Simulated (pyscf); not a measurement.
A first-order saddle from PySCF, ωB97X-D3(BJ)/def2-SVP:

```xyz
6

I     -0.9540    -0.1788    -1.4955
Si     0.7387    -0.6428     0.1656
I     -0.2502    -1.4610     2.2131
H      1.4799     0.6773     0.4850
H      1.6680    -1.6699    -0.3663
H      2.0909     1.7991     0.7693
```
Charge 0, spin multiplicity 2.

Surface: doublet, charge 0. Lowest wavenumbers (cm⁻¹): 872i, 86, 140, 153, 351.

Q: Which two sides does it connect, and which bonds change?

A: I–SiH₂–I (SMILES I[SiH2]I) + H• (SMILES [H]) ⇌ I–SiH•–I (SMILES I[SiH]I) + H₂ (SMILES [H][H]), a hydrogen abstraction read from left to right: H–Si broken and H–H formed. At ωB97M-D3(BJ)/def2-TZVP it lies +0.16 eV from the left side and +0.88 eV from the right (each side as separated species at their lowest minima found). One saddle was located; it need not be the lowest between these sides. The angle at the transferred H is 179°. Elements past Kr carry the def2 core potentials, without spin-orbit coupling.
